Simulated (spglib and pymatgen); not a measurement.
Gd3Al is taken in the cubic space group Pm-3m (No. 221), the Cu3Au type structure, Pearson symbol cP4. Lattice parameters: a = 4.8077 Å, b = 4.8077 Å, c = 4.8077 Å, α = 90.00°, β = 90.00°, γ = 90.00°. Gd on 3c is coordinated by 8 Gd at 3.400 Å and 4 Al at 3.400 Å (cuboctahedral). Al on 1a sees 12 Gd at 3.400 Å (cuboctahedral). (Neighbours: up to the widest gap in distance over summed covalent radii, below 1.35, at either atom.)

Task: List the strongest reflections for Cu Kα radiation (λ = 1.54184 Å).

Result: Simulated powder pattern, Cu Kα, λ = 1.54184 Å (kinematic, ideal powder, no thermal factors, no anomalous dispersion; the 30 strongest lines at most, above 1 %, up to 2θ = 90°):

```json
[
 {"2θ (°)": "18.45", "d (Å)": "4.808", "I/Imax (%)": "19", "hkl": "(100)"},
 {"2θ (°)": "26.21", "d (Å)": "3.400", "I/Imax (%)": "17", "hkl": "(110)"},
 {"2θ (°)": "32.25", "d (Å)": "2.776", "I/Imax (%)": "100", "hkl": "(111)"},
 {"2θ (°)": "37.41", "d (Å)": "2.404", "I/Imax (%)": "50", "hkl": "(200)"},
 {"2θ (°)": "42.02", "d (Å)": "2.150", "I/Imax (%)": "9.9", "hkl": "(210)"},
 {"2θ (°)": "46.25", "d (Å)": "1.963", "I/Imax (%)": "7.6", "hkl": "(211)"},
 {"2θ (°)": "53.94", "d (Å)": "1.700", "I/Imax (%)": "35", "hkl": "(220)"},
 {"2θ (°)": "57.51", "d (Å)": "1.603", "I/Imax (%)": "4.9", "hkl": "(221)+(300)"},
 {"2θ (°)": "60.94", "d (Å)": "1.520", "I/Imax (%)": "3.3", "hkl": "(310)"},
 {"2θ (°)": "64.26", "d (Å)": "1.450", "I/Imax (%)": "41", "hkl": "(311)"},
 {"2θ (°)": "67.49", "d (Å)": "1.388", "I/Imax (%)": "12", "hkl": "(222)"},
 {"2θ (°)": "70.64", "d (Å)": "1.333", "I/Imax (%)": "2.1", "hkl": "(320)"},
 {"2θ (°)": "73.74", "d (Å)": "1.285", "I/Imax (%)": "3.8", "hkl": "(321)"},
 {"2θ (°)": "79.79", "d (Å)": "1.202", "I/Imax (%)": "5.6", "hkl": "(400)"},
 {"2θ (°)": "82.77", "d (Å)": "1.166", "I/Imax (%)": "2.9", "hkl": "(410)+(322)"},
 {"2θ (°)": "85.74", "d (Å)": "1.133", "I/Imax (%)": "2.0", "hkl": "(411)+(330)"},
 {"2θ (°)": "88.69", "d (Å)": "1.103", "I/Imax (%)": "18", "hkl": "(331)"}
]
```

The structure is the DFT-relaxed one (GGA, GGA+U or r2SCAN) of Materials Project entry mp-1184417. By spglib and pymatgen, symprec 0.01 Å.
